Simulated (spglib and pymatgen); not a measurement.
YbTl3: cubic, a = 4.8595 Å, b = 4.8595 Å, c = 4.8595 Å, α = 90.00°, β = 90.00°, γ = 90.00°.

Compute d for (320) and (2 -2 3) and their interplanar angle.

d(320) = 1.348 Å, d(2 -2 3) = 1.179 Å, angle between normals 82.3°; both lie in the zone [6 -9 -10].

Compute d for (3 -2 0) and (102) and their interplanar angle.

d(3 -2 0) = 1.348 Å, d(102) = 2.173 Å, angle between normals 68.2°; both lie in the zone [-2 -3 1].

Compute d for (-2 1 3) and (-2 3 2) and their interplanar angle.

d(-2 1 3) = 1.299 Å, d(-2 3 2) = 1.179 Å, angle between normals 32.6°; both lie in the zone [-7 -2 -4].

Structure: Materials Project mp-570164, relaxed with DFT. Worked out with spglib and pymatgen to 0.01 Å.
